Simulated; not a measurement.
# A ladder of settings on generalised stacking fault on (111) (glide set) of a GaP-AlP solid solution (72 atoms), part 2 of 3

Aim: see how far forces, energy, pressure and gap of generalised stacking fault on (111) (glide set) of a GaP-AlP solid solution (72 atoms) move when the settings change, and what each change costs. A setting counts as converged where the r.m.s. difference of forces stays under 1 % of the r.m.s. force.

Kohn-Sham DFT, PBE, PAW (set soft_2), plane waves.

The cell: 18 Al, 36 P and 18 Ga. The host structure and its lattice constant were typed by rule, without a check against the phase diagram.

So far. Step 4 (Cutoff 350 eV): Forces differ from the reference by 2.1 meV/Å r.m.s., 0.11 % of their size, well within a tolerance of 1 %; the energy by +6.6 meV/atom and the pressure by +0.038 GPa.

## 5. Accuracy high

The program's preset is set to high. The cutoff stays at 420 eV, so this doesn't test the plane-wave basis.

File input.yaml:

```yaml
crystal:
  lattice:
    - [6.68331, 0.0, 0.0]
    - [0.0, 11.57583, 0.0]
    - [6.12639, 0.0, 19.10326]
  atoms:
    [... the 72 atom lines of step 2 ...]
kpoints:
  mp_grid: { grid: [2, 1, 1] }
hamiltonian:
  xc: pbe
scf:
  occupations: { method: fermi_dirac, width: 0.05 }
output:
  forces: true
  stress: true
  populations: true
  dos:
    method: { smearing: { sigma: 0.08 } }
    de: 0.1
    projected: { site_lists: { Al: [Al], Ga: [Ga], P: [P] } }
  eigenvalues: true
accuracy: high
```

The run is started by

```sh
> dft run input.yaml --threads 4 --pin off --max-ram 8192MiB --backend cpu --events-out ev --progress --plain --runs-dir out
```

Numbers of over 12 decimals in the logs are rounded to 6 here.

Log:

```text
[...]
Crystal: 72 atoms, lattice volume = 1477.921 Å³
Basis set: ecut = 420 eV, 28917 PW (Γ), exchange–correlation on 108×180×320 points (8 copies of the dense FFT grid, shifted against one another)
Bands: 306, of which v1, the nominal top of the filled ones, is band 234 counted from 1 (233 counted from 0)
Symmetry: 1 space group operations
[...]
k-points: 2
[...]
SCF iter   1: F=—  HF=-104998.012247 eV  |F-HF|=—  |Δ(HF+E_count)|=         —  Δρ=2.05e-3  dr2=2.28e-1  ethr=1.77e-3  ⟨swp⟩=8.0  Hψ=2924  notcnv=0  defer=46
[...]
SCF iter  10: F=—  HF=-104998.003657 eV  |F-HF|=—  |Δ(HF+E_count)|=   1.94e-9  Δρ=3.15e-7  dr2=1.59e-9  ethr=2.19e-12  ⟨swp⟩=2.0  Hψ=980  notcnv=0
SCF iter  11: F=-104998.003657 eV  HF=-104998.003657 eV  |F-HF|=7.28e-11  |Δ(HF+E_count)|=  8.29e-10  Δρ=9.80e-8  dr2=2.19e-10  ethr=1.00e-12  ⟨swp⟩=4.0  Hψ=1765  notcnv=0
SCF 1 converged in 11 iterations: F = -104998.003657 eV  dr2 = 2.19e-10
[...]
SCF converged after 11 iterations
Free energy (F): -104998.003657 eV
[...]
Internal energy: -104998.002683 eV  (E = F + TS)
E sigma→0 (E₀):  -104998.003170 eV
Entropy (-TS):   -0.000974 eV (-0.014 meV/atom)
Fermi energy:    7.212570 eV
[...]
Σ components = -104998.003657   (vs F -104998.003657, Δ=0.00e0)
--- Forces (eV/Å), atoms counted from 1 ---
  atom   1  Al     7.47991916    -0.07262141     2.44187487
  atom   2  P     -0.19397256    -0.03474489    -0.16930052
  atom   3  Ga     0.03388229    -0.02946721     0.16225915
  atom   4  P     -0.22483995    -0.26804768    -0.09033610
[...]
atom  72  P     -7.37826555     0.06370454    -2.78175593
  max |Σ_I F_I| component: 1.52e-5 eV/Å
--- Stress (GPa, compression-positive) ---
        7.154396      -0.036041       4.960196
       -0.036040       2.825347       0.035873
        4.960219       0.035873       2.667237
  P = ⅓ Tr σ = 4.2157 GPa (42.157 kbar)
--- Band table (eV) ---
[...]
--- Löwdin populations: 72 sites ---
  site symbol       q [e]
     0     Al      2.5374
     1      P      5.1788
     2     Ga     12.9308
[...]
71      P      5.1425
  spilling = 0.004482 (of n_electrons = 468.000000)
```

Run time: 47 s. Hardware: 4 threads of Arm Neoverse V2, shared host; peak memory 4.7 GiB.

Forces differ from the reference by 0.011 meV/Å r.m.s., 6.0e-4 % of their size, well within a tolerance of 1 %.

## 6. Support functions low

The cell is solved in localised support functions. The level low gives here a grid of 30×54×90 points and a radius of 4.09 Å.

This step: Kohn-Sham DFT, PBE, PAW (set soft_2), localised support functions (low).

input.yaml, the sections that differ from step 5:

```yaml
scf:
  occupations: { method: fermi_dirac, width: 0.05 }
  eigensolver: { kind: { support_functions: { accuracy: low } } }
  mixing: { beta: 0.4 }
  max_iter: 150
output:
  forces: true
  stress: true
  eigenvalues: true
# crystal, kpoints, hamiltonian: as in step 5
# accuracy: removed
```

Log:

```text
Warning: scf.eigensolver.kind.support_functions: disabling space-group detection — the functions' gradient is summed over unrotated k-points, so no spatial operation reduces the k-mesh or symmetrises the density; time reversal is kept, so that k and −k are solved as one point where they differ and the mesh holds both, and exact exchange and, on two spinor components, a DFT+U term hold to it where the run has them: [...]
settings of this run that can trade accuracy for cost: scf.eigensolver.kind.support_functions; scf.eigensolver.kind.support_functions.accuracy: low [...]
[...]
Crystal: 72 atoms, lattice volume = 1477.921 Å³
Basis set: ecut = 420 eV, 28917 PW (Γ), exchange–correlation on 90×160×270 points (8 copies of the dense FFT grid, shifted against one another)
Bands: 281, of which v1, the nominal top of the filled ones, is band 234 counted from 1 (233 counted from 0)
Symmetry: 1 space group operations
k-points: 2
[...]
Eigensolver: Support functions (low, 30×54×90 points, laid for a spacing of at most 0.228497 Å, radius 4.085774 Å, 2 species' potentials softened for the grid, 3 wholly corrected for its errors in the mean over positions, 3 with the egg-box correction, energy correction by stochastic trace)
[...]
SCF iter   1: F=—  HF=-104973.140230 eV  |F-HF|=—  |Δ(HF+E_count)|=         —  Δρ=3.79e-2  dr2=2.23e1  ethr=1.00e-1
[...]
SCF iter  10: F=—  HF=-104998.026143 eV  |F-HF|=—  |Δ(HF+E_count)|=   2.39e-3  Δρ=4.15e-5  dr2=4.01e-5  ethr=8.15e-8  κ⁻¹=4.3e-8(r=7)
SCF iter  11: F=-104998.028109 eV  HF=-104998.028104 eV  |F-HF|=4.70e-6  |Δ(HF+E_count)|=   1.96e-3  Δρ=2.11e-5  dr2=1.11e-5  ethr=8.56e-9
SCF 1 converged in 11 iterations: F = -104998.066639 eV  dr2 = 1.11e-5
[...]
SCF converged after 11 iterations
Stability not checked: this state was not tested for a lower state beside it, because the mixer in use, unlike msr1, does not test its closes by its own steps (another_mixer; see scf.mixing.algorithm and scf.lower_state_search)
Free energy (F): -104998.066639 eV
[...]
Internal energy: -104998.065671 eV  (E = F + TS)
E sigma→0 (E₀):  -104998.066155 eV
Entropy (-TS):   -0.000967 eV (-0.013 meV/atom)
Fermi energy:    7.211875 eV
[...]
Σ components = -104998.066639   (vs F -104998.066639, Δ=0.00e0)
--- Forces (eV/Å), atoms counted from 1 ---
  atom   1  Al     7.48019677    -0.07222510     2.44140382
  atom   2  P     -0.19419105    -0.03479566    -0.16991889
  atom   3  Ga     0.03369745    -0.02933363     0.16205248
  atom   4  P     -0.22483515    -0.26760353    -0.08974599
[...]
atom  72  P     -7.37844858     0.06372965    -2.78176858
  max |Σ_I F_I| component: 5.50e-3 eV/Å
--- Stress (GPa, compression-positive) ---
        7.161898      -0.035863       4.960130
       -0.035862       2.830129       0.035811
        4.960156       0.035811       2.675506
  P = ⅓ Tr σ = 4.2225 GPa (42.225 kbar)
--- Band table (eV) ---
[...]
```

Elapsed: 2 min, on 4 threads; peak memory 2.1 GiB.

The program notes that the band table was not solved further than the SCF left it and it switched symmetry off.

Keys that differ from the reference: support_functions.accuracy = "low", scf.max_iter = 150 and scf.mixing.beta = 0.4.

Forces differ from the reference by 0.36 meV/Å r.m.s., 0.019 % of their size, well within a tolerance of 1 %; the energy by -0.87 meV/atom. It took 2 min and 11 cycles; the reference's time can't be set against it, since the two runs asked for unlike analyses.

## 7. Functional RPBE

This functional strengthens the gradient correction of exchange, which tends to weaken binding against PBE.

This step: Kohn-Sham DFT, RPBE, PAW (set soft_2), plane waves.

input.yaml, the sections that differ from step 6:

```yaml
hamiltonian:
  xc: rpbe
scf:
  occupations: { method: fermi_dirac, width: 0.05 }
output:
  forces: true
  stress: true
  populations: true
  dos:
    method: { smearing: { sigma: 0.15 } }
    de: 0.1
    projected: { site_lists: { Al: [Al], Ga: [Ga], P: [P] } }
  eigenvalues: true
# crystal, kpoints: as in step 6
```

Log:

```text
[...]
Crystal: 72 atoms, lattice volume = 1477.921 Å³
Basis set: ecut = 420 eV, 28917 PW (Γ), exchange–correlation on 90×160×270 points (8 copies of the dense FFT grid, shifted against one another)
Bands: 306, of which v1, the nominal top of the filled ones, is band 234 counted from 1 (233 counted from 0)
Symmetry: 1 space group operations
[...]
k-points: 2
[...]
SCF iter   1: F=—  HF=-105268.412196 eV  |F-HF|=—  |Δ(HF+E_count)|=         —  Δρ=3.20e-3  dr2=2.83e-1  ethr=1.77e-3  ⟨swp⟩=8.0  Hψ=2932  notcnv=0  defer=44
[...]
SCF iter   8: F=—  HF=-105268.390362 eV  |F-HF|=—  |Δ(HF+E_count)|=   3.92e-6  Δρ=3.59e-6  dr2=4.19e-7  ethr=8.08e-10  ⟨swp⟩=2.0  Hψ=983  notcnv=0  defer=80
SCF iter   9: F=-105268.390362 eV  HF=-105268.390362 eV  |F-HF|=8.61e-8  |Δ(HF+E_count)|=   3.84e-7  Δρ=1.77e-6  dr2=9.69e-8  ethr=2.14e-11  ⟨swp⟩=15.0  Hψ=3676  notcnv=0
SCF 1 converged in 9 iterations: F = -105268.390362 eV  dr2 = 9.69e-8
[...]
SCF converged after 9 iterations
Free energy (F): -105268.390362 eV
[...]
Internal energy: -105268.389942 eV  (E = F + TS)
E sigma→0 (E₀):  -105268.390152 eV
Entropy (-TS):   -0.000420 eV (-0.006 meV/atom)
Fermi energy:    7.346533 eV
[...]
Σ components = -105268.390362   (vs F -105268.390362, Δ=0.00e0)
--- Forces (eV/Å), atoms counted from 1 ---
  atom   1  Al     7.60811133    -0.07103342     2.47476375
  atom   2  P     -0.20960175    -0.05744053    -0.19632742
  atom   3  Ga     0.03512560    -0.02999000     0.16411379
  atom   4  P     -0.24255398    -0.24996532    -0.08270425
[...]
atom  72  P     -7.52321546     0.06537783    -2.85530369
  max |Σ_I F_I| component: 1.97e-4 eV/Å
--- Stress (GPa, compression-positive) ---
        9.131037      -0.038395       5.054750
       -0.038394       4.605583       0.037321
        5.054783       0.037321       4.580649
  P = ⅓ Tr σ = 6.1058 GPa (61.058 kbar)
--- Band table (eV) ---
[...]
--- Löwdin populations: 72 sites ---
  site symbol       q [e]
     0     Al      2.5229
     1      P      5.1946
     2     Ga     12.9119
[...]
71      P      5.1602
  spilling = 0.004583 (of n_electrons = 468.000000)
```

Elapsed: 41 s, on 4 threads; peak memory 4.5 GiB; 2.7 min of CPU time.

Forces differ from the reference by 35 meV/Å r.m.s., 1.9 % of their size; the pressure by +1.9 GPa and the gap by +0.096 eV.

## 8. Dispersion D4

Semilocal functionals miss long-range dispersion, so a term for it is added. Such a term doesn't depend on the density, so the levels stay.

This step: Kohn-Sham DFT, PBE+D4, PAW (set soft_2), plane waves.

input.yaml: that of step 7 with these lines changed.

```diff
@@ -10,3 +10,4 @@
 hamiltonian:
-  xc: rpbe
+  xc: pbe
+  dispersion: d4
 scf:
```

Log:

```text
[...]
Crystal: 72 atoms, lattice volume = 1477.921 Å³
Basis set: ecut = 420 eV, 28917 PW (Γ), exchange–correlation on 90×160×270 points (8 copies of the dense FFT grid, shifted against one another)
Bands: 306, of which v1, the nominal top of the filled ones, is band 234 counted from 1 (233 counted from 0)
Symmetry: 1 space group operations
[...]
k-points: 2
[...]
SCF iter   1: F=—  HF=-105024.231567 eV  |F-HF|=—  |Δ(HF+E_count)|=         —  Δρ=2.05e-3  dr2=2.28e-1  ethr=1.77e-3  ⟨swp⟩=8.0  Hψ=2924  notcnv=0  defer=46
[...]
SCF iter   7: F=—  HF=-105024.222887 eV  |F-HF|=—  |Δ(HF+E_count)|=   4.01e-6  Δρ=6.23e-6  dr2=7.94e-7  ethr=1.28e-9  ⟨swp⟩=2.0  Hψ=1032  notcnv=0  defer=84
SCF iter   8: F=-105024.222888 eV  HF=-105024.222888 eV  |F-HF|=2.55e-8  |Δ(HF+E_count)|=   7.58e-7  Δρ=1.79e-6  dr2=7.47e-8  ethr=2.14e-11  ⟨swp⟩=14.0  Hψ=3657  notcnv=0
SCF 1 converged in 8 iterations: F = -105024.222888 eV  dr2 = 7.47e-8
[...]
SCF converged after 8 iterations
Free energy (F): -105024.222888 eV
[...]
Internal energy: -105024.221914 eV  (E = F + TS)
E sigma→0 (E₀):  -105024.222401 eV
Entropy (-TS):   -0.000974 eV (-0.014 meV/atom)
Fermi energy:    7.212591 eV
[...]
Σ components = -105024.222888   (vs F -105024.222888, Δ=0.00e0)
--- Forces (eV/Å), atoms counted from 1 ---
  atom   1  Al     7.47065508    -0.07032855     2.44416662
  atom   2  P     -0.19260760    -0.03546673    -0.16194157
  atom   3  Ga     0.03310563    -0.02893423     0.16982652
  atom   4  P     -0.22577409    -0.26347121    -0.08863178
[...]
atom  72  P     -7.36896519     0.06083043    -2.79326435
  max |Σ_I F_I| component: 4.64e-5 eV/Å
--- Stress (GPa, compression-positive) ---
        4.245863      -0.035927       4.961515
       -0.035926      -0.095709       0.036653
        4.961539       0.036653      -0.252049
  P = ⅓ Tr σ = 1.2994 GPa (12.994 kbar)
--- Band table (eV) ---
[...]
--- Löwdin populations: 72 sites ---
  site symbol       q [e]
     0     Al      2.5374
     1      P      5.1788
     2     Ga     12.9308
[...]
71      P      5.1425
  spilling = 0.004482 (of n_electrons = 468.000000)
```

It took 41 s on 4 threads; peak memory 4.5 GiB.

Forces differ from the reference by 3.5 meV/Å r.m.s., 0.19 % of their size; the pressure by -2.9 GPa.

## 9. Γ point alone

Dropping to Γ tests how far the cell itself samples the zone.

This step: Kohn-Sham DFT, PBE, PAW (set soft_2), plane waves.

input.yaml, the sections that differ from step 8:

```yaml
kpoints:
  mp_grid: { grid: [1, 1, 1] }
hamiltonian:
  xc: pbe
output:
  forces: true
  stress: true
  populations: intrinsic
  dos:
    method: { smearing: { sigma: 0.1 } }
    de: 0.1
    projected: { site_lists: { Al: [Al], Ga: [Ga], P: [P] } }
  eigenvalues: true
# crystal, scf: as in step 8
```

Log:

```text
[...]
Crystal: 72 atoms, lattice volume = 1477.921 Å³
Basis set: ecut = 420 eV, 28917 PW (Γ), exchange–correlation on 90×160×270 points (8 copies of the dense FFT grid, shifted against one another)
Bands: 306, of which v1, the nominal top of the filled ones, is band 234 counted from 1 (233 counted from 0)
Symmetry: 1 space group operations
[...]
k-points: 1
[...]
SCF iter   1: F=—  HF=-104999.105043 eV  |F-HF|=—  |Δ(HF+E_count)|=         —  Δρ=2.51e-3  dr2=2.85e-1  ethr=1.77e-3  ⟨swp⟩=8.0  Hψ=1449  notcnv=0  defer=21
[...]
SCF iter   9: F=-104999.075468 eV  HF=-104999.075468 eV  |F-HF|=1.22e-8  |Δ(HF+E_count)|=   1.71e-7  Δρ=9.23e-7  dr2=2.63e-8  ethr=2.14e-11  ⟨swp⟩=15.0  Hψ=1834  notcnv=0
SCF 1 converged in 9 iterations: F = -104999.075468 eV  dr2 = 2.63e-8
[...]
SCF converged after 9 iterations
Free energy (F): -104999.075468 eV
[...]
Internal energy: -104999.073643 eV  (E = F + TS)
E sigma→0 (E₀):  -104999.074556 eV
Entropy (-TS):   -0.001826 eV (-0.025 meV/atom)
Fermi energy:    7.198904 eV
[...]
--- Forces (eV/Å), atoms counted from 1 ---
  atom   1  Al     7.34033289    -0.07816574     2.43395094
  atom   2  P     -0.00683506    -0.10761557    -0.22168318
  atom   3  Ga    -0.15565975    -0.04464594     0.23388141
  atom   4  P     -0.04764126    -0.22800693    -0.14005861
  atom   5  Ga     6.97794738     0.02133624     2.71372758
  atom   6  P      0.75803341     0.07300130    -0.41199271
  atom   7  Al    -0.29583912     0.01728037    -0.04213184
  atom   8  P      0.23321616    -0.31977204    -0.14536270
  atom   9  Ga    -0.12852282     0.09882234     0.14943550
  atom  10  P      0.07437539     0.17808500    -0.17099497
  atom  11  Al     8.22638367     0.02645587     2.80811665
  atom  12  P      0.22068326     0.10358390    -0.25405519
  atom  13  Ga    -0.13380351     0.11079479    -0.05674480
  atom  14  P      0.21445061     0.16364052     0.15229227
[...]
atom  71  Al    -0.44442645    -0.21745527     0.39432849
  atom  72  P     -7.21716589     0.07473919    -2.82425343
  max |Σ_I F_I| component: 6.27e-5 eV/Å
--- Stress (GPa, compression-positive) ---
        2.688598      -0.031627       4.445584
       -0.031626       5.724776       0.033082
        4.445611       0.033082       2.653173
  P = ⅓ Tr σ = 3.6888 GPa (36.888 kbar)
--- Band table (eV) ---
[...]
--- intrinsic populations: 72 sites ---
  site symbol       q [e]
     0     Al      2.5880
     1      P      5.2083
     2     Ga     12.9577
[...]
71      P      5.1594
  spilling = -0.000000 (of n_electrons = 468.000000)
```

It took 16 s on 4 threads; peak memory 1.6 GiB; 62 s of CPU time.

Forces differ from the reference by 111 meV/Å r.m.s., 5.9 % of their size, far over a tolerance of 1 %; the energy by -15 meV/atom, the pressure by -0.53 GPa and the gap by +0.0065 eV. The setting is coarser than the default on purpose.

## 10. The ladder side by side

Differences are against the plane-wave reference (Kohn-Sham DFT, PBE, PAW (set soft_2), plane waves), whose r.m.s. force component is 1.87 eV/Å. Energies are set beside the reference only for runs with its functional, potentials and electron count. The program adds a Pulay correction for the finite basis to its stress, so pressure follows the cutoff otherwise than in a code without one. Times are for 4 threads of Arm Neoverse V2, shared host. The reference's time includes the DOS and grids, which some other runs skip.

| run | Δ force, r.m.s. (meV/Å) | share of r.m.s. force (%) | Δ energy (meV/atom) | Δ pressure (GPa) | Δ gap (eV) | cycles | time | host memory (GiB) |
| --- | --- | --- | --- | --- | --- | --- | --- | --- |
| reference | - | - | - | - | - | 8 | 45 s | 4.5 |
| cutoff 200 eV | 48.6 | 2.60 | 2370 | 0.564 | 0.114 | 11 | 16 s | 1.8 |
| cutoff 350 eV | 2.06 | 0.11 | 6.64 | 0.0384 | 9.0e-4 | 8 | 32 s | 3.5 |
| accuracy high | 0.011 | 6.0e-4 | 0 | 0 | 1.0e-4 | 11 | 47 s | 4.7 |
| support functions low | 0.36 | 0.0193 | -0.875 | 0.0069 | -5.0e-4 | 11 | 2 min | 2.1 |
| functional RPBE | 35.4 | 1.89 | - | 1.89 | 0.0962 | 9 | 41 s | 4.5 |
| dispersion D4 | 3.54 | 0.189 | - | -2.92 | 0 | 8 | 41 s | 4.5 |
| Γ point alone | 111 | 5.92 | -14.9 | -0.527 | 0.0065 | 9 | 16 s | 1.6 |

[end of part 2 of 3]

[Logs are printed without paths, hosts, clocks, repeated set-up lines and the standing remarks that a program may print on its own settings, such as how far it seeks lower states.]

[Hosts, paths, dates, database ids (printed as entryN), source tags and the programs' standing remarks are cut or masked in the printed files.]
